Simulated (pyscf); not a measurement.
This saddle point was located with ωB97X-D3(BJ)/def2-SVP in PySCF.

```xyz
15

C      1.4043     0.0081     0.0559
Al    -0.5328     0.5432     0.4625
C     -1.8564    -0.7871    -0.0800
C     -0.6904     1.7552     1.9856
H      1.3419    -0.9332     0.6382
H      2.1571     0.6433     0.5495
H      1.8127    -0.3177    -0.9170
H     -1.6095    -1.2479    -1.0511
H     -2.8657    -0.3501    -0.1675
H     -1.9252    -1.6041     0.6606
H     -1.6893     2.2201     2.0401
H      0.0540     2.5678     1.9458
H     -0.5348     1.2175     2.9381
Cl    -0.2499     1.9903    -1.5566
H      0.6810     1.0855    -1.0025
```

Surface: singlet, charge 0. Lowest wavenumbers (cm⁻¹): 595i, 68, 86, 98, 107.

Question: Name the species on either side of this saddle.

Answer: H₃C–Al(CH₃)–CH₃ + HCl ⇌ CH₄ + H₃C–Al(CH₃)–Cl, a four-centre exchange read from left to right: Al–C, Cl–H broken and C–H, Al–Cl formed. At ωB97M-D3(BJ)/def2-TZVP it lies -0.3 kcal/mol from the left side and +44.2 kcal/mol from the right (each side as separated species at their lowest minima found). On the reactant side the descent ends in an adduct with a Al–Cl contact, 8.0 kcal/mol under the separated species and 5.5 kcal/mol under the saddle at ωB97X-D3(BJ)/def2-TZVP. At ωB97M-D3(BJ) the saddle lies under the separated reactants, which points to a path from their complex (located at ωB97X-D3(BJ) alone). What is counted as formed (Al–Cl) is already present as a longer contact in the reactant adduct; forming that adduct is a step of its own. At ωB97X-D3(BJ) the barrier from the zero used here is -2.5 kcal/mol. This is the saddle that the search found; another between the same sides may lie lower.
